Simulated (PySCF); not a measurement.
Gas-phase reaction: 4 GeCl3 + 2 GeH3 ⇌ 3 GeHCl + 3 GeHCl3

Method: PySCF energies (xtb for GFN2) plus ideal-gas RRHO corrections (1 bar). † marks an energy on the PBE0/def2-TZVP geometry and frequencies; other levels use their own. MP2 freezes the core. Open shells (unrestricted): GeCl3 (multiplicity 2), GeH3 (multiplicity 2); the rest are closed-shell singlets. GFN2 has no spin-polarisation term. Ge: all electrons, no relativistic terms. GeCl3, GeH3, GeHCl: computed as isolated molecules; such fragments, hydroxides, amides, oligomers or adducts are transient or little studied in the gas. MP2 isn't extrapolated to the basis-set limit; its ΔH°(298 K) is -361.4 kJ in def2-SVP and -385.2 kJ in def2-TZVPP. The harmonic model lacks anharmonicity and excited electronic states, which grow with temperature; levels with a mode under 35 cm⁻¹ are left out.

ΔH° and ΔS° at 298 K: GFN2-xTB -515 kJ, -40 J/K; HF/def2-TZVP† -259 kJ, -22 J/K; MP2/def2-SVP† -361 kJ, -22 J/K; PBE0/def2-SVP† -343 kJ, -22 J/K; PBE0/def2-TZVP -344 kJ, -22 J/K; ωB97M-V/def2-TZVP† -402 kJ, -22 J/K.

Q: With the heat capacities included, give log10 K (1 bar) at 600, 1400, 1600, 1800, 2000 K from GFN2-xTB, HF/def2-TZVP†, MP2/def2-SVP†, PBE0/def2-SVP†, PBE0/def2-TZVP, ωB97M-V/def2-TZVP†.

A: 
```
T (K)  GFN2-xTB  HF/def2-TZVP†  MP2/def2-SVP†  PBE0/def2-SVP†  PBE0/def2-TZVP  ωB97M-V/def2-TZVP†
-----  --------  -------------  -------------  --------------  --------------  ------------------
600        42.7           21.3           30.2            28.6            28.7                33.8
1400       17.1            8.3           12.2            11.5            11.5                13.7
1600       14.7            7.1           10.5             9.9             9.9                11.8
1800       12.9            6.2            9.1             8.6             8.6                10.3
2000       11.4            5.4            8.1             7.6             7.6                 9.1
```
